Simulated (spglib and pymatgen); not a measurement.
Space group Pm-3m (No. 221); a = b = c = 3.2517 Å, α = β = γ = 90.00°

```json
[
 {"atom": "Be", "site": "3c", "symmetry": "4/mm.m", "x": "0.0000", "y": "0.5000", "z": "0.5000"},
 {"atom": "Mn", "site": "1a", "symmetry": "m-3m", "x": "0.0000", "y": "0.0000", "z": "0.0000"}
]
```

Task: List all atoms of the conventional cell.

Result: 4 atoms, in fractional coordinates:

```tsv
atom	x	y	z
Be	0.0000	0.5000	0.5000
Be	0.5000	0.0000	0.5000
Be	0.5000	0.5000	0.0000
Mn	0.0000	0.0000	0.0000
```

The structure is the DFT-relaxed one (GGA, GGA+U or r2SCAN) of Materials Project entry mp-973292. By spglib and pymatgen, symprec 0.01 Å.
